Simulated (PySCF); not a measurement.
Gas-phase reaction: H₃SiSiCl₃ + SiH₃ = 3 SiH₂Cl

Method: PySCF energies plus ideal-gas RRHO corrections (1 bar). † marks an energy on the PBE0/def2-TZVP geometry and frequencies; other levels use their own. 6-31G* has spherical d functions here. Open shells (unrestricted): SiH₃ (multiplicity 2), SiH₂Cl (multiplicity 2); the rest are closed-shell singlets. H₃SiSiCl₃, SiH₂Cl: computed as isolated molecules; such fragments, hydroxides, amides, oligomers or adducts are transient or little studied in the gas. The harmonic model lacks anharmonicity and excited electronic states, which grow with temperature; levels with a mode under 35 cm⁻¹ are left out. Internal rotation in H₃SiSiCl₃ is treated as a harmonic vibration of one conformer, which makes the entropy rough.

```tsv
level	ΔE electronic, kJ	ΔH°(298 K), kJ	ΔS°(298 K), J/K	ΔG°(1400 K), kJ
BLYP/def2-TZVP†	291	284	193	30
HF/6-31G*	242	236	199	-26
HF/def2-TZVP†	240	233	193	-20
PBE/def2-SVP	327	319	192	66
PBE/def2-TZVP†	315	309	193	55
PBE0/def2-SVP†	331	324	193	70
```
ΔH° is lowest at HF/def2-TZVP† and highest at PBE0/def2-SVP†. No reference value is set beside these.
